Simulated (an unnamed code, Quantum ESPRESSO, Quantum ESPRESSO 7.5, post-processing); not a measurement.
**C2 chain between two Mg chains: ballistic transmission**

Aim: the zero-bias transmission with pwcond for this junction: C2 chain between two Mg chains.

Calculated with Quantum ESPRESSO 7.5; plane-wave DFT, PBE, GBRV ultrasoft pseudopotentials (cross-check by the unnamed code with PAW datasets).

This is a report of a sequence of runs, with most program output left out.

## Step 1: Set-up

The cell holds 12 atoms: 10 Mg and 2 C. Cell: a = 7.500 Å, b = 7.500 Å, c = 32.287 Å, α = 90.0°, β = 90.0°, γ = 90.0°. Regions: left lead, 5 atoms (5 Mg); channel, 2 atoms (2 C); right lead, 5 atoms (5 Mg). Vacuum lies along a and b. The structure is stacked along c, and the current runs across the ab planes.

## Step 2: Self-consistent run

One periodic cell holds a stretch of lead, the junction and more lead; the atoms stay as built.

scf.in

```
&control
  prefix = 'scf'
  outdir = './out'
  pseudo_dir = './pseudo'
  calculation = 'scf'
  tprnfor = .true.
/
&system
  ibrav = 0
  nat = 12
  ntyp = 2
  ecutwfc = 34
  ecutrho = 170
  occupations = 'smearing'
  smearing = 'mv'
  degauss = 0.01
/
&electrons
  conv_thr = 1e-07
  mixing_beta = 0.25
  electron_maxstep = 120
  mixing_mode = 'local-TF'
/
ATOMIC_SPECIES
  Mg  24.3050  mg_pbe_v1.4.uspp.F.UPF
  C   12.0110  c_pbe_v1.2.uspp.F.UPF
CELL_PARAMETERS angstrom
  7.50000000000000 0.00000000000000 0.00000000000000
  0.00000000000000 7.50000000000000 0.00000000000000
  0.00000000000000 0.00000000000000 32.28680000000000
ATOMIC_POSITIONS crystal
  Mg  0.500000000000 0.500000000000 0.000000000000
  Mg  0.500000000000 0.500000000000 0.092917229332
  Mg  0.500000000000 0.500000000000 0.185834458664
  Mg  0.500000000000 0.500000000000 0.278751687996
  Mg  0.500000000000 0.500000000000 0.371668917328
  C   0.500000000000 0.500000000000 0.434493353321
  C   0.500000000000 0.500000000000 0.472589417347
  Mg  0.500000000000 0.500000000000 0.535413853339
  Mg  0.500000000000 0.500000000000 0.628331082672
  Mg  0.500000000000 0.500000000000 0.721248312004
  Mg  0.500000000000 0.500000000000 0.814165541336
  Mg  0.500000000000 0.500000000000 0.907082770668
K_POINTS automatic
  1 1 3 0 0 0
```

Started as:

```bash
$ OMP_NUM_THREADS=1 mpirun -n 2 pw.x -nk 1 -in scf.in > scf.out
```

Read from the output:

| Quantity | Value |
| --- | --- |
| free energy | -17349.9162 eV |
| Fermi energy | -1.319 eV |

The run needed 24 iterations to bring the estimated error under 1e-07 Ry; the largest force on any atom, held or free, is 1.26 eV/Å.

## Step 3: The open system

prefixt takes both regions from one run: the lead from 0 to bdl, the scattering region from bdl to bds (units of alat). ikind = 1 puts the same lead on both sides. The program's T_tot counts both spins in a run without spin; the tables below give T per spin.

cond.in

```
&inputcond
  outdir = './out'
  prefixt = 'scf'
  tran_file = 'cond.dat'
  bdl = 0.8000000000
  bds = 4.3049066667
  ikind = 1
  ewind = 4.0
  epsproj = 1e-05
  nz1 = 7
  energy0 = 2.0
  denergy = -0.1
/
1
  0.00000000 0.00000000 1.00000000
41
```

Started as:

```bash
$ OMP_NUM_THREADS=1 mpirun -n 2 pwcond.x -in cond.in > cond.out
```

This step gave:

```
lead channels at the Fermi level, one spin : 0
transmission at the Fermi level, one spin  : 0
conductance                                : 0 G₀
```

Per spin. Table of open channels by energy, zero at the Fermi level:

| energy (eV) | open channels |
| --- | --- |
| -2.00 | 1 |
| -1.80 | 1 |
| -1.60 | 1 |
| -1.40 | 1 |
| -1.20 | 1 |
| -1.00 | 1 |
| -0.90 | 1 |
| -0.70 | 1 |
| -0.50 | 1 |
| -0.30 | 1 |
| -0.10 | 0 |
| 0.00 | 0 |
| 0.10 | 0 |
| 0.30 | 2 |
| 0.50 | 2 |
| 0.70 | 3 |
| 0.90 | 3 |
| 1.00 | 3 |
| 1.20 | 3 |
| 1.40 | 3 |
| 1.60 | 4 |
| 1.80 | 4 |
| 2.00 | 4 |

Per spin. Table of transmission by energy, zero at the Fermi level:

energy (eV), transmission and a bar:
```
    -2.00      0.073 ###
    -1.90      0.070 ###
    -1.70      0.065 ###
    -1.60      0.062 ###
    -1.40      0.058 ##
    -1.30      0.056 ##
    -1.20      0.054 ##
    -1.00      0.050 ##
    -0.90      0.048 ##
    -0.80      0.046 ##
    -0.60      0.040 ##
    -0.50      0.035 #
    -0.30      0.022 #
    -0.20      0.009 
    -0.10      0.000 
     0.00      0.000 
     0.10      0.000 
     0.20      0.000 
     0.30      0.001 
     0.50      0.005 
     0.60      0.012 
     0.80      0.059 ##
     0.90      0.082 ###
     1.00      0.107 ####
     1.20      0.121 #####
     1.30      0.222 #########
     1.40      0.259 ###########
     1.60      0.371 ###############
     1.70      0.444 ##################
     1.90      0.623 #########################
     2.00      0.735 ##############################
```

At no point does T exceed the number of channels.

## Step 4: The open system, with nz1 = 11

How much does a setting matter? One run is repeated with a change.

cond.w.in is the input of step 3 with these lines changed:

```diff
@@ -3,3 +3,3 @@
   prefixt = 'scf'
-  tran_file = 'cond.dat'
+  tran_file = 'cond.w.dat'
   bdl = 0.8000000000
@@ -9,3 +9,3 @@
   epsproj = 1e-05
-  nz1 = 7
+  nz1 = 11
   energy0 = 2.0
```

Started as:

```bash
$ OMP_NUM_THREADS=1 mpirun -n 2 pwcond.x -in cond.w.in > cond.w.out
```

Beside the run it was changed from:

```
                                  quantity  this run  unchanged run  difference
 transmission at the Fermi level, one spin         0              0           0
lead channels at the Fermi level, one spin         0              0           0
```

Over all energies T moves by up to 1.4e-4, at 1.2 eV.

## Step 5: The same in the unnamed code

A second code with its own PAW datasets, on the same atoms.

Level of this step: plane-wave DFT, PBE, unnamed-code PAW (unnamed code).

input.yaml

```yaml
crystal:
  lattice:
    - [7.5, 0.0, 0.0]
    - [0.0, 7.5, 0.0]
    - [0.0, 0.0, 32.2868]
  atoms:
    - { symbol: Mg, position: [0.5, 0.5, 0.0] }
    - { symbol: Mg, position: [0.5, 0.5, 0.0929172293] }
    - { symbol: Mg, position: [0.5, 0.5, 0.1858344587] }
    - { symbol: Mg, position: [0.5, 0.5, 0.278751688] }
    - { symbol: Mg, position: [0.5, 0.5, 0.3716689173] }
    - { symbol: C, position: [0.5, 0.5, 0.4344933533] }
    - { symbol: C, position: [0.5, 0.5, 0.4725894173] }
    - { symbol: Mg, position: [0.5, 0.5, 0.5354138533] }
    - { symbol: Mg, position: [0.5, 0.5, 0.6283310827] }
    - { symbol: Mg, position: [0.5, 0.5, 0.721248312] }
    - { symbol: Mg, position: [0.5, 0.5, 0.8141655413] }
    - { symbol: Mg, position: [0.5, 0.5, 0.9070827707] }
kpoints:
  mp_grid: { grid: [1, 1, 4] }
hamiltonian:
  xc: pbe
scf:
  occupations: { method: fermi_dirac, width: 0.1 }
  convergence: { dr2_threshold: 1.0e-08 }
output:
  transmission:
    leads: [[0, 1]]
    e_range: [-2.0, 2.0]
    de: 0.05
    kmesh: [1, 1]
    reduced_basis: true
  write_potential: true
  write_density: true
  volumetric_format: npy
  elf: true
```

Started as:

```bash
$ dft run input.yaml --threads 2 --pin off --max-ram 4096MiB --backend cpu --events-out ev --progress --plain --runs-dir out
```

Wall time 63 s (2 threads); peak memory 1.7 GiB.

Read from the output:

- free energy: -19726.1769 eV
- energy at zero smearing: -19726.1353 eV
- smearing term TS: 0.08317 eV
- Fermi energy: -1.415 eV
- symmetry operations: 16
- step of the lead's Hamiltonian over a period: 2.2 meV

Per spin. Transmission against energy, zero at the Fermi level:

```
energy (eV)  transmission
      -2.00        0.0762
      -1.90        0.0733
      -1.80        0.0706
      -1.70        0.0680
      -1.55        0.0643
      -1.45        0.0620
      -1.35        0.0598
      -1.25        0.0576
      -1.15        0.0554
      -1.05        0.0532
      -0.90        0.0498
      -0.80        0.0473
      -0.70        0.0447
      -0.60        0.0417
      -0.50        0.0382
      -0.40        0.0341
      -0.25        0.0257
      -0.15        0.0174
      -0.05       0.00452
       0.00             0
       0.05             0
       0.15             0
       0.25             0
       0.40        4.9e-4
       0.50       0.00233
       0.60       0.00592
       0.70        0.0121
       0.80        0.0380
       0.90        0.0613
       1.05        0.0953
       1.15         0.122
       1.25         0.154
       1.35         0.192
       1.45         0.236
       1.55         0.288
       1.70         0.379
       1.80         0.450
       1.90         0.533
       2.00         0.628
```

Per spin. Open channels against energy, zero at the Fermi level:

energy (eV), open channels and a bar:
```
   -2.000       1.00 ########
   -1.800       1.00 ########
   -1.600       1.00 ########
   -1.400       1.00 ########
   -1.200       1.00 ########
   -1.000       1.00 ########
   -0.800       1.00 ########
   -0.600       1.00 ########
   -0.400       1.00 ########
   -0.200       1.00 ########
    0.000       0.00 
    0.200       0.00 
    0.400       2.00 ###############
    0.600       2.00 ###############
    0.800       3.00 ######################
    1.000       3.00 ######################
    1.200       3.00 ######################
    1.400       3.00 ######################
    1.600       3.00 ######################
    1.800       4.00 ##############################
    2.000       4.00 ##############################
```

Electrostatic potential energy in the ca plane at fractional y = 0.500, with atoms of Mg and C within 0.2 Å of it. With pseudopotentials it is smooth inside the atoms' cores, unlike the true potential.

Ten even steps from '0' (-63 eV) to '9' (3 eV), each cell a mean:
```
99999999999999999999999999999999999999999999
99999999999999999999999999999999999999999999
99999999999999999999999999999999999999999999
99999999999999999999999999999999999999999999
99999999999999999999999999999999999999999999
99999999999999999999999999999999999999999999
99889999998889999988899999999999988999999888
98778899987778999877789998998999877889998777
86225899873147999741378843663588722589987413
83002799850016898610058600220168500278986000
84003899861027898720168721430278600379986101
87557899886568999865689977887799855789998656
98888999988889999988899999999999888899998888
99999999999999999999999999999999999999999999
99999999999999999999999999999999999999999999
99999999999999999999999999999999999999999999
99999999999999999999999999999999999999999999
99999999999999999999999999999999999999999999
99999999999999999999999999999999999999999999
99999999999999999999999999999999999999999999
```
Columns run along c (16.0 Å, from fractional 0.16 to 0.65 of the cell; values clipped at the 3rd and 97th percentile), rows up along a (7.5 Å). Atoms in or near the plane, at fractional coordinates: Mg at (0.19, 0.50), Mg at (0.28, 0.50), Mg at (0.37, 0.50), C at (0.43, 0.50), C at (0.47, 0.50), Mg at (0.54, 0.50), Mg at (0.63, 0.50).

ELF in the ca plane at fractional y = 0.500, with atoms of Mg and C within 0.2 Å of it. It is the smooth field of the valence electrons, not physical close to the nuclei.

Ten even steps from '0' (0.00) to '9' (0.98), each cell a mean:
```
00000000000000001100000000000000000011000000
00000000000000012210000000000000000222100000
10000111100000135521000000000000001354310000
22111234321112467741000001111000002577532111
54333566643224689862001122222211002688864223
75445788864346899962113443334442113799986434
84224799862136999831025665555665101489996212
61111599720103899301017877777786101149982010
22332289513431797134317975885796134218961343
13323189323231596132326941771595232317942323
22333189414331696133317953873696233317951334
41221399612212898212217976876896122129971121
73102799841015999610026776666776100279994101
85335789864347999852114554444554112699986434
65334677754335789862101233333321013799875334
32222345432113578752000111111110002578742112
11001122210001246631000000000000001466421000
00000001000000123320000000000000000243210000
00000000000000012210000000000000000122100000
00000000000000001100000000000000000011000000
```
Columns run along c (16.0 Å, from fractional 0.16 to 0.65 of the cell), rows up along a (7.5 Å). Atoms in or near the plane, at fractional coordinates: Mg at (0.19, 0.50), Mg at (0.28, 0.50), Mg at (0.37, 0.50), C at (0.43, 0.50), C at (0.47, 0.50), Mg at (0.54, 0.50), Mg at (0.63, 0.50).

## Step 6: All levels side by side

All levels:

```csv
step,T at the Fermi level (per spin),conductance (G0),r.m.s. T(E) from the first,CPU time of the step (s),peak memory (GiB)
unnamed code,0,-,0,124,1.742
pwcond,0,0,0.03243,-,-
"pwcond, changed setting",0,0,0.03245,-,-
```

Per spin. Table of transmission by energy, zero at the Fermi level:

```csv
energy (eV),unnamed code,pwcond,"pwcond, changed setting"
-2.00,0.0762,0.0725,0.0724
-1.80,0.0706,0.0672,0.0671
-1.60,0.0655,0.0624,0.0623
-1.40,0.0609,0.0581,0.0580
-1.20,0.0565,0.0543,0.0542
-1.00,0.0521,0.0503,0.0503
-0.90,0.0498,0.0482,0.0481
-0.70,0.0447,0.0429,0.0429
-0.50,0.0382,0.0354,0.0353
-0.30,0.0289,0.0217,0.0216
-0.10,0.0117,0,0
0.00,0,0,0
0.10,0,0,0
0.30,0,5.2e-4,5.2e-4
0.50,0.00233,0.00542,0.00542
0.70,0.0121,0.0383,0.0383
0.90,0.0613,0.0816,0.0816
1.00,0.0834,0.107,0.107
1.20,0.137,0.121,0.120
1.40,0.213,0.259,0.259
1.60,0.316,0.371,0.371
1.80,0.450,0.527,0.527
2.00,0.628,0.735,0.735
```

## Step 7: Results

| Property | Result |
| --- | --- |
| conductance by pwcond, in doubt | 0 G₀ |
| conductance by the unnamed code | 0 G₀ |

pwcond (PBE, GBRV ultrasoft) gives 0 G₀ and the unnamed code (PAW) 0 G₀ a cell at the Fermi level; both codes find a gap in the lead at the Fermi level, so the value says nothing about the junction. No independent third code was run. In the second code the Fermi level lies in a gap of the lead, so a small shift of that gap decides the value. A band edge of the second code's lead lies within 0.06 eV of the Fermi level, so the channel count there hangs on small shifts and on temperature. The geometry is as built, not relaxed, and the leads are short.

[Logs are printed without paths, hosts, clocks, repeated set-up lines and the standing remarks that a program may print on its own settings, such as how far it seeks lower states.]

[Hosts, paths, dates, database ids (printed as entryN), source tags and the programs' standing remarks are cut or masked in the printed files.]

[Maps of the electrostatic potential energy from the unnamed code leave out the sawtooth potential of an applied field or a dipole correction, so their vacuum need not be flat; planar profiles and work functions include it.]
